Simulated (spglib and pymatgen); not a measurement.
## Hf9W4S in P6₃/mmc

```cif
data_Hf18S2W8
_chemical_formula_sum 'Hf18 W8 S2'
_space_group_name_H-M_alt 'P63/mmc'
_space_group_IT_number 194
_space_group_name_Hall '-P 6c 2c'
_cell_length_a 8.70055
_cell_length_b 8.70055
_cell_length_c 8.59005
_cell_angle_alpha 90.000
_cell_angle_beta 90.000
_cell_angle_gamma 120.000
loop_
_atom_site_label
_atom_site_type_symbol
_atom_site_symmetry_multiplicity
_atom_site_Wyckoff_symbol
_atom_site_fract_x
_atom_site_fract_y
_atom_site_fract_z
_atom_site_occupancy
Hf1 Hf 12 k 0.19647 0.39294 0.05121 1
Hf2 Hf 6 h 0.54191 0.08382 0.25000 1
W1 W 6 h 0.22140 0.11070 0.25000 1
W2 W 2 a 0.00000 0.00000 0.00000 1
S1 S 2 c 0.33333 0.66667 0.25000 1
```

### Question
Decompose the zone-centre vibrations into irreducible representations and say which are IR or Raman active.

### Answer
Point group 6/mmm, 28 atoms in the primitive cell, 84 modes. Γ = 4A1g + 3A2g + 5B1g + B2g + 5E1g + 8E2g + A1u + 6A2u + 3B1u + 5B2u + 9E1u + 6E2u. Acoustic: A2u + E1u. IR active: 5A2u + 8E1u. Raman active: 4A1g + 5E1g + 8E2g. Silent: 3A2g + 5B1g + B2g + A1u + 3B1u + 5B2u + 6E2u. (Labels as in phonopy's character tables, standard setting.)

### Question
Which tensor components does the point group allow?

### Answer
- Point group = 6/mmm
- Centre of inversion = yes
- Chiral (Sohncke) group = no
- Spontaneous polarisation = forbidden
- Dielectric tensor = 2 independent; non-zero ε11, ε22, ε33
- Piezoelectric tensor = all zero
- Elastic tensor = 5 independent; non-zero C11, C12, C13, C22, C23, C33, C44, C55, C66

(Cartesian frame: a along x, b in the xy plane; Voigt indices.)

Structure: Materials Project mp-1193767, relaxed with DFT. Worked out with spglib and pymatgen to 0.01 Å.
